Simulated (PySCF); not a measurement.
Gas-phase reaction: 3 (CH₃)₃SiH + 3 C₃H₄ (allene) = 3 (CH₃)₂Si + 4 C₃H₆ (propylene)

Method: PySCF energies plus ideal-gas RRHO corrections (1 bar). † marks an energy on the PBE0/def2-TZVP geometry and frequencies; other levels use their own. CCSD(T) freezes the core. 6-31G* has spherical d functions here. All species are closed-shell singlets. B3LYP is the form with VWN-RPA correlation. (CH₃)₂Si: computed as isolated molecules; such fragments, hydroxides, amides, oligomers or adducts are transient or little studied in the gas. CCSD(T) isn't extrapolated to the basis-set limit.

B3LYP/6-31G* gives ΔH°(298 K) = 358 kJ.

What do BLYP/def2-TZVP†, CCSD(T)/def2-SVP†, PBE0/def2-TZVP give?

BLYP/def2-TZVP†: 391 kJ; CCSD(T)/def2-SVP†: 334 kJ; PBE0/def2-TZVP: 411 kJ. For scale, ΔH°(298 K) is 358 kJ at this level, 404 kJ at ωB97M-V/def2-TZVP†, and runs from 205 to 466 kJ over the 18 levels computed († marks an energy on the PBE0/def2-TZVP geometry).
